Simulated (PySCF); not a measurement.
Gas-phase reaction: CHF + C2HF = CF2 + C2H2 (acetylene)

Energies from PySCF, thermal terms from the rigid-rotor harmonic-oscillator model, ideal gas at 1 bar. † marks an energy on the PBE0/def2-TZVP geometry and frequencies; other levels use their own. MP2 freezes the core. 6-31G* has spherical d functions here. All species are closed-shell singlets. B3LYP is the form with VWN-RPA correlation. CHF: computed as isolated molecules; such fragments, hydroxides, amides, oligomers or adducts are transient or little studied in the gas. MP2 isn't extrapolated to the basis-set limit.

MP2/def2-TZVPP† gives ΔH°(298 K) = -225 kJ.

What do PBE0/def2-QZVP†, HF/def2-TZVP†, B3LYP/6-31G* give?

PBE0/def2-QZVP†: -211 kJ; HF/def2-TZVP†: -209 kJ; B3LYP/6-31G*: -205 kJ. For scale, ΔH°(298 K) is -225 kJ at this level, -218 kJ at ωB97M-V/def2-TZVP†, and runs from -225 to -99 kJ over the 20 levels computed.
